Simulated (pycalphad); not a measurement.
All values are pycalphad results on the COST 507 light-alloy database (1999) (1 atm), not direct measurements. These are 1990s assessments: newer ones move some temperatures and phases. Amounts are mole fractions of atoms.

### Question
Give the equilibrium state of Cu-4.15Mg (at.%) at 1250 K.

### Answer
```
T = 1250.00 K, P = 101325 Pa, N = 1 mol of atoms
G = -66104 J/mol, H = 30599 J/mol, S = 77.36 J/(mol K)  (SER reference)
chemical potentials (J/mol): Cu -63558, Mg -124913
phase             fraction      x(Cu)      x(Mg)
FCC_A1              0.5346     0.9898     0.0102
LIQUID              0.4654     0.9226     0.0774
```

### Question
Give the equilibrium state of Cu-4.15Mg (at.%) at 750 K.

### Answer
```
T = 750.00 K, P = 101325 Pa, N = 1 mol of atoms
G = -32695 J/mol, H = 11087 J/mol, S = 58.38 J/(mol K)  (SER reference)
chemical potentials (J/mol): Cu -31288, Mg -65193
phase             fraction      x(Cu)      x(Mg)
FCC_A1              0.9989     0.9588     0.0412
LAVES_C15           0.0011     0.6763     0.3237
```

Database names, with the compositions (at.%) that they take in these runs: LAVES_C15: Cu 67 Mg 32. FCC_A1 is fcc.
